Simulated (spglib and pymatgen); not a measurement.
# SrMn₇O₁₂ structure problem

This cell was written in a non-standard basis with a shifted origin.

```
SrMn7O12
1.0
    5.77144     1.13207     2.85357
   -0.49232     5.16972     3.97060
   -4.02577    -6.34118     0.60636
Mn O Sr
7 12 1
Direct
  0.90863   0.42642   0.48448
  0.40863   0.92642   0.98448
  0.40863   0.42642   0.98448
  0.90863   0.92642   0.48448
  0.40863   0.42642   0.48448
  0.90863   0.42642   0.98448
  0.90863   0.92642   0.98448
  0.10367   0.24851   0.67538
  0.53981   0.42228   0.78944
  0.59138   0.09585   0.97077
  0.92234   0.79232   0.16763
  0.22588   0.75699   0.99820
  0.72548   0.62289   0.66723
  0.27744   0.43056   0.17952
  0.59953   0.10019   0.35330
  0.89491   0.06052   0.80133
  0.71359   0.60433   0.29358
  0.21773   0.75265   0.61567
  0.09178   0.22995   0.30173
  0.40863   0.92642   0.48448
```

### Question
Reduce this cell to its standard setting and name the space group.

### Answer
Trigonal, point group -3, Pearson symbol hR20; the primitive cell holds 20 atoms. Sites, in one of the equivalent choices of origin:

Space group R-3, hexagonal axes (No. 148); a = b = 10.6841 Å, c = 6.4926 Å, α = β = 90.00°, γ = 120.00°

```tsv
atom	site	symmetry	x	y	z
Sr	3a	-3.	0.0000	0.0000	0.0000
Mn	9e	-1	0.0000	0.5000	0.0000
Mn	9d	-1	0.5000	0.5000	0.5000
Mn	3b	-3.	0.0000	0.0000	0.5000
O	18f	1	0.0494	0.2726	0.0817
O	18f	1	0.1577	0.1459	0.3286
```

The structure is the DFT-relaxed one (GGA, GGA+U or r2SCAN) of Materials Project entry mp-1105126. By spglib and pymatgen, symprec 0.01 Å.
